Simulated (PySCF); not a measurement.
Gas-phase reaction: 3 H2SiNH + 5 Cl → 2 SiH2ClNH2 + NH + SiCl3

Energies from PySCF, thermal terms from the rigid-rotor harmonic-oscillator model, ideal gas at 1 bar. † marks an energy on the PBE0/def2-TZVP geometry and frequencies; other levels use their own. MP2 and CCSD(T) freeze the core. 6-31G* has spherical d functions here. Open shells (unrestricted): Cl (multiplicity 2, electronic degeneracy 6), NH (multiplicity 3), SiCl3 (multiplicity 2); the rest are closed-shell singlets. Spin-orbit splitting is ignored; it lowers the true energy and changes the entropy of Cl. H2SiNH, SiH2ClNH2: computed as isolated molecules; such fragments, hydroxides, amides, oligomers or adducts are transient or little studied in the gas. MP2 isn't extrapolated to the basis-set limit; its ΔH°(298 K) is -1463.3 kJ in def2-SVP and -1576.4 kJ in def2-TZVPP. CCSD(T) isn't extrapolated to the basis-set limit; its ΔH°(298 K) is -1408.8 kJ in def2-SVP and -1506.8 kJ in def2-TZVPP. The harmonic model lacks anharmonicity and excited electronic states, which grow with temperature; levels with a mode under 35 cm⁻¹ are left out. Internal rotation in SiH2ClNH2 is treated as a harmonic vibration of one conformer, which makes the entropy rough.

```json
[
 {"level": "BLYP/def2-TZVP†", "ΔE electronic, kJ": "-1434", "ΔH°(298 K), kJ": "-1406", "ΔS°(298 K), J/K": "-489", "ΔG°(1200 K), kJ": "-818"},
 {"level": "CCSD(T)/def2-TZVPP†", "ΔE electronic, kJ": "-1534", "ΔH°(298 K), kJ": "-1507", "ΔS°(298 K), J/K": "-489", "ΔG°(1200 K), kJ": "-918"},
 {"level": "HF/6-31G*", "ΔE electronic, kJ": "-1422", "ΔH°(298 K), kJ": "-1394", "ΔS°(298 K), J/K": "-492", "ΔG°(1200 K), kJ": "-802"},
 {"level": "MP2/def2-SVP†", "ΔE electronic, kJ": "-1491", "ΔH°(298 K), kJ": "-1463", "ΔS°(298 K), J/K": "-489", "ΔG°(1200 K), kJ": "-875"},
 {"level": "MP2/def2-TZVPP†", "ΔE electronic, kJ": "-1604", "ΔH°(298 K), kJ": "-1576", "ΔS°(298 K), J/K": "-489", "ΔG°(1200 K), kJ": "-988"},
 {"level": "PBE/def2-SVP", "ΔE electronic, kJ": "-1566", "ΔH°(298 K), kJ": "-1540", "ΔS°(298 K), J/K": "-488", "ΔG°(1200 K), kJ": "-953"},
 {"level": "PBE0/def2-SVP†", "ΔE electronic, kJ": "-1611", "ΔH°(298 K), kJ": "-1584", "ΔS°(298 K), J/K": "-489", "ΔG°(1200 K), kJ": "-995"},
 {"level": "PBE0/def2-TZVP", "ΔE electronic, kJ": "-1627", "ΔH°(298 K), kJ": "-1600", "ΔS°(298 K), J/K": "-489", "ΔG°(1200 K), kJ": "-1011"}
]
```
ΔH° is lowest at PBE0/def2-TZVP and highest at HF/6-31G*. No reference value is set beside these.
